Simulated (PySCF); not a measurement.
Gas-phase reaction: H₃SiOCH₃ + C₃H₄ (cyclic) → SiO + C₄H₁₀ (isobutane)

Method: PySCF energies plus ideal-gas RRHO corrections (1 bar). † marks an energy on the PBE0/def2-TZVP geometry and frequencies; other levels use their own. MP2 freezes the core. 6-31G* has spherical d functions here. All species are closed-shell singlets. B3LYP is the form with VWN-RPA correlation. MP2 isn't extrapolated to the basis-set limit; its ΔH°(298 K) is -279.9 kJ in def2-SVP and -273.7 kJ in def2-TZVPP. The harmonic model lacks anharmonicity and excited electronic states, which grow with temperature; levels with a mode under 35 cm⁻¹ are left out. Internal rotation in H₃SiOCH₃, C₄H₁₀ (isobutane) is treated as a harmonic vibration of one conformer, which makes the entropy rough.

| level | ΔE electronic, kJ | ΔH°(298 K), kJ | ΔS°(298 K), J/K | ΔG°(1400 K), kJ |
|---|---|---|---|---|
| B3LYP/def2-TZVP† | -273 | -246 | -37 | -186 |
| BLYP/def2-TZVP† | -281 | -254 | -37 | -194 |
| HF/6-31G* | -262 | -234 | -36 | -178 |
| HF/def2-TZVP† | -234 | -207 | -37 | -147 |
| MP2/def2-TZVPP† | -301 | -274 | -37 | -214 |
| PBE0/def2-TZVP | -269 | -242 | -37 | -182 |
| r2SCAN/def2-TZVP† | -271 | -243 | -37 | -184 |
| ωB97M-V/def2-TZVP† | -288 | -260 | -37 | -201 |
ΔH° is lowest at MP2/def2-TZVPP† and highest at HF/def2-TZVP†. No reference value is set beside these.
